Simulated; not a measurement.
**k-point convergence of GW for ZnIF (1T monolayer (Janus))**

How dense a mesh does GW need for ZnIF (1T monolayer (Janus)), and how does the time grow?

Program: an electronic-structure code. Level of theory: G0W0 on PBE, plane waves, PAW. Results are calculated unless marked as measured.

This is a report of a sequence of runs, with most program output left out.

## Step 1: The starting structure

The cell holds 3 atoms: 1 Zn, 1 F and 1 I. Cell: a = 3.754 Å, b = 3.754 Å, c = 28.200 Å, α = 90.0°, β = 90.0°, γ = 120.0°. Vacuum lies along c.

The structure was relaxed with PBE. The runs that relaxed it are not among those shown. Spin-orbit coupling is left out unless a step names it. The default PAW set here is soft_2. Its files were made with PBE. The Coulomb interaction is cut off across the vacuum.

## Step 2: The 3×3×1 mesh

Now the one-shot GW correction: screening in the RPA, then the self-energy of the levels asked for.

input.yaml

```yaml
crystal:
  lattice:
    - [3.7535973276, 0.0, 0.0]
    - [-1.8767986638, 3.2507106413, 0.0]
    - [0.0, 0.0, 28.2]
  atoms:
    - { symbol: Zn, position: [0.0, 0.0, 0.5154609544] }
    - { symbol: F, position: [0.3333333333, 0.6666666667, 0.5444144043] }
    - { symbol: I, position: [0.6666666667, 0.3333333333, 0.4555855957] }
  periodic: [true, true, false]
kpoints:
  mp_grid: { grid: [3, 3, 1] }
hamiltonian:
  xc: pbe
scf:
  occupations: { method: fixed }
gw:
  n_empty_bands: 212
  ecut_chi: 42.0
  qp_bands: [v2, c2]
  qp_kpoints: band_edges
  screening: { model: contour_deformation }
```

Run with:

```console
$ dft run input.yaml --threads 4 --pin off --max-ram 13824MiB --backend cpu --events-out ev --progress --plain --runs-dir out
```

It took 17 s on 4 threads of Arm Neoverse V1, shared host; peak memory 1.5 GiB; 60 s of CPU time.

Numbers from this step:

* bands summed: 230
* plane waves in the screening matrix: 179
* q-points in the mesh: 9
* G0W0 gap on the mesh: 2.695 eV
* k of the valence top: 0, 0, 0
* k of the conduction bottom: 0, 0, 0
* starting gap on the mesh: 1.370 eV
* Z at the valence top: 0.7236
* Z at the conduction bottom: 0.7544
* least direct G0W0 gap on the computed points: 2.695 eV

The gap on the mesh goes from 1.37 eV to 2.70 eV, a correction of +1.32 eV. Between the two edge states, bare exchange in place of the xc potential would open the gap by 6.92 eV, and correlation takes back 5.60 eV.

## Step 3: The 6×6×1 mesh

Only the mesh changes. It samples the long-range screening, which converges on its own terms.

Changes to input.yaml since step 2:

```diff
@@ -11,3 +11,3 @@
 kpoints:
-  mp_grid: { grid: [3, 3, 1] }
+  mp_grid: { grid: [6, 6, 1] }
 hamiltonian:
```

Elapsed: 63 s, on 4 threads; peak memory 2 GiB; 4 min of CPU time.

Numbers from this step:

| Quantity | Value |
| --- | --- |
| bands summed | 230 |
| plane waves in the screening matrix | 179 |
| q-points in the mesh | 36 |
| G0W0 gap on the mesh | 3.228 eV |
| k of the valence top | 0, 0, 0 |
| k of the conduction bottom | 0, 0, 0 |
| starting gap on the mesh | 1.414 eV |
| Z at the valence top | 0.7744 |
| Z at the conduction bottom | 0.8029 |
| least direct G0W0 gap on the computed points | 3.228 eV |

Against the run with 3×3×1 mesh, 212 empty bands, screening to 42 eV, the gap moves by +0.53 eV, while the start moved by +0.04 eV.

## Step 4: The 9×9×1 mesh

Changes to input.yaml since step 3:

```diff
@@ -11,3 +11,3 @@
 kpoints:
-  mp_grid: { grid: [6, 6, 1] }
+  mp_grid: { grid: [9, 9, 1] }
 hamiltonian:
```

Run time: 3.6 min. Hardware: 4 threads; peak memory 2 GiB; 14 min of CPU time.

This step gave:

| Quantity | Value |
| --- | --- |
| bands summed | 230 |
| plane waves in the screening matrix | 179 |
| G0W0 gap on the mesh | 3.306 eV |
| k of the valence top | 0, 0, 0 |
| k of the conduction bottom | 0, 0, 0 |
| starting gap on the mesh | 1.417 eV |
| least direct G0W0 gap on the computed points | 3.306 eV |

Against the run with 6×6×1 mesh, 212 empty bands, screening to 42 eV, the gap moves by +0.08 eV.

## Step 5: The meshes together

Times are wall times on 4 threads of Arm Neoverse V1, shared host, good to a factor of about two.

```csv
mesh,points,irreducible,start (eV),G0W0 (eV),shift (eV),mean of 1 + 4πα/V (set by the cell height),time
3×3×1,9,3,1.370,2.695,+1.325,2.02,17 s
6×6×1,36,7,1.414,3.228,+1.814,1.64,63 s
9×9×1,81,12,1.417,3.306,+1.889,1.59,3.6 min
```

## Step 6: Results

- 3×3×1: 2.695 eV (shift +1.325)
- 6×6×1: 3.228 eV (shift +1.814)
- 9×9×1: 3.306 eV (shift +1.889)
- settings: PBE start, 212 empty bands, 42 eV

What this shows: The shift is +1.32 eV on 3×3×1 and +1.89 eV on 9×9×1; the last step moves it by +0.075 eV. The mean of 1 + 4πα/V (set by the cell height) ranges from 1.59 to 2.02 and ends at 1.59; the coarsest mesh overstates it. From 9 to 81 points the time grows 13-fold. Bands and cutoff are modest here, so the values stand off the basis limit. The mesh in the plane is coarse for a sheet; gap and any exciton binding can still move on denser ones. A d shell, filled or nearly so, lies near the gap. One-shot GW converges very slowly in bands there, not always from below, and on a semilocal start the gap tends to come out low; starts rich in exact exchange can overshoot instead. The many-body steps are scalar-relativistic: spin-orbit coupling is not in them.

[Paths, hosts, dates, memory and timing lines, banners, echoed tables and standing remarks are left out of the program output.]

[Logs are printed without paths, hosts, clocks, repeated set-up lines and the standing remarks that a program may print on its own settings, such as how far it seeks lower states.]

[Runs of the session that timed out or met a known fault of the program may be left out.]

[Cells called generated may have been cut or substituted from an entry of the Crystallography Open Database or the Materials Project.]

[Hosts, paths, dates, database ids (printed as entryN), source tags and the programs' standing remarks are cut or masked in the printed files.]
